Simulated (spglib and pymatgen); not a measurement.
# NdIn₅Rh in P4/mmm

Space group P4/mmm (No. 123); a = b = 4.6706 Å, c = 7.5631 Å, α = β = γ = 90.00°

| atom | site | symmetry | x | y | z |
|---|---|---|---|---|---|
| Nd | 1a | 4/mmm | 0.0000 | 0.0000 | 0.0000 |
| In | 1c | 4/mmm | 0.5000 | 0.5000 | 0.0000 |
| In | 4i | 2mm. | 0.0000 | 0.5000 | 0.3055 |
| Rh | 1b | 4/mmm | 0.0000 | 0.0000 | 0.5000 |

In a 2×2×2 supercell of the conventional cell, repeated periodically, the Rh atom at (0.0000, 0.0000, 0.5000) of the first cell is removed; no atom relaxes.

Question: Give the symmetry of the changed crystal and its independent sites.

Answer: Tetragonal, point group 4/mmm (order 16, from 16), Pearson symbol tP55. Sites in one of the equivalent settings:

Space group P4/mmm (No. 123); a = b = 9.341 Å, c = 15.126 Å, α = β = γ = 90.00°

```
atom  site  symmetry       x       y       z
----  ----  --------  ------  ------  ------
Nd      2g       4mm  0.0000  0.0000  0.2500
Nd      4i      2mm.  0.0000  0.5000  0.2500
Nd      2h       4mm  0.5000  0.5000  0.2500
In      8r       ..m  0.2500  0.2500  0.2500
In      8s       .m.  0.0000  0.2500  0.0973
In      8s       .m.  0.0000  0.2500  0.4027
In      8t       .m.  0.2500  0.5000  0.0973
In      8t       .m.  0.2500  0.5000  0.4027
Rh      1b     4/mmm  0.0000  0.0000  0.5000
Rh      2f      mmm.  0.0000  0.5000  0.0000
Rh      2e      mmm.  0.0000  0.5000  0.5000
Rh      1c     4/mmm  0.5000  0.5000  0.0000
Rh      1d     4/mmm  0.5000  0.5000  0.5000
```

The structure is the DFT-relaxed one (GGA, GGA+U or r2SCAN) of Materials Project entry mp-510564. (spglib and pymatgen; tolerance 0.01 Å.)
